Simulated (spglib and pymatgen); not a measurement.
Space group Cmcm (No. 63); a = 8.1504 Å, b = 17.6507 Å, c = 5.1316 Å, α = 90.00°, β = 90.00°, γ = 90.00°

```tsv
atom	site	symmetry	x	y	z
Dy	4c	m2m	0.0000	0.1269	0.2500
Fe	8d	-1	0.2500	0.2500	0.0000
Fe	8e	2..	0.2501	0.0000	0.0000
Fe	8g	..m	0.2499	0.3749	0.2500
Ge	4c	m2m	0.0000	0.0423	0.7500
Ge	4c	m2m	0.0000	0.4590	0.2500
Ge	4c	m2m	0.0000	0.2107	0.7500
Ge	4c	m2m	0.0000	0.2947	0.2500
Ge	8g	..m	0.3465	0.1244	0.2500
```

Primitive lattice vectors (Å):
```
 4.0752  -8.8253   0.0000
 4.0752   8.8253   0.0000
 0.0000   0.0000   5.1316
```

Give the reciprocal lattice vectors (with 2π) and the volume of the Brillouin zone.

rows in 1/Å:
```
 0.7709  -0.3560   0.0000
 0.7709   0.3560   0.0000
 0.0000   0.0000   1.2244
```

Zone volume 0.6720 Å⁻³.

How many irreducible k-points remain of a Γ-centred 4×4×6 mesh, with time reversal?

28 of 96.

Structure: Materials Project mp-1193865, relaxed with DFT. (spglib and pymatgen; tolerance 0.01 Å.)
